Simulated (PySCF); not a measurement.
Gas-phase reaction: Ge3H8 + 5 GeF4 = 4 GeH2F2 + 4 GeF3

Method: PySCF energies plus ideal-gas RRHO corrections (1 bar). † marks an energy on the PBE0/def2-TZVP geometry and frequencies; other levels use their own. CCSD(T) freezes the core. Open shells (unrestricted): GeF3 (multiplicity 2); the rest are closed-shell singlets. Ge: all electrons, no relativistic terms. GeH2F2, GeF3: computed as isolated molecules; such fragments, hydroxides, amides, oligomers or adducts are transient or little studied in the gas. CCSD(T) isn't extrapolated to the basis-set limit. The harmonic model lacks anharmonicity and excited electronic states, which grow with temperature; levels with a mode under 35 cm⁻¹ are left out. Internal rotation in Ge3H8 is treated as a harmonic vibration of one conformer, which makes the entropy rough.

ΔH° and ΔS° at 298 K: BLYP/def2-TZVP† 379 kJ, 406 J/K; CCSD(T)/def2-SVP† 597 kJ, 406 J/K; PBE/def2-SVP 478 kJ, 402 J/K.

### Question
With the heat capacities included, give log10 K (1 bar) at 800, 1000, 1200, 1600, 2000 K from BLYP/def2-TZVP†, CCSD(T)/def2-SVP†, PBE/def2-SVP.

### Answer
| T (K) | BLYP/def2-TZVP† | CCSD(T)/def2-SVP† | PBE/def2-SVP |
|---|---|---|---|
| 800 | -4.1 | -18.3 | -10.8 |
| 1000 | 0.6 | -10.8 | -4.8 |
| 1200 | 3.7 | -5.8 | -0.9 |
| 1600 | 7.4 | 0.3 | 3.9 |
| 2000 | 9.6 | 3.9 | 6.7 |
